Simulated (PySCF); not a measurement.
From computed data to an observable: oscillator strength and radiative lifetime

C3H7BO2, SMILES C(O)(B(C)C)=O.

The structure is a stationary point at B3LYP-D3(BJ)/def2-SVP. One conformer was computed; it need not be the lowest.

TDA-M06-2X/def2-SVPD (PySCF) puts the first singlet state with f over 0.02 at 7.44 eV (vertical), with the transition dipole (-0.412, 0.004, 0.125) in atomic units.

### Question
Find the oscillator strength, the wavelength and the radiative lifetime that this transition would have in vacuum if emission retraced absorption.

### Answer

|μ|² = 0.1854 au, so |μ| = 1.09 D. ΔE = 7.44/27.211 = 0.2734 hartree. f = (2/3) ΔE |μ|² = 0.034 (the program prints 0.034).
λ = 1239.84/7.44 = 167 nm; ν = 60008 cm⁻¹.
Einstein's coefficient A = 0.6670 ν² f s⁻¹ (ν in cm⁻¹) = 8.1e7 s⁻¹, so τ = 1/A = 12 ns. This state is S4; the lower singlets have f = 0.005, 0.008, 0.000. The figure is the radiative limit of this one transition; relaxation, internal conversion, crossing to triplets and a medium change what is measured.
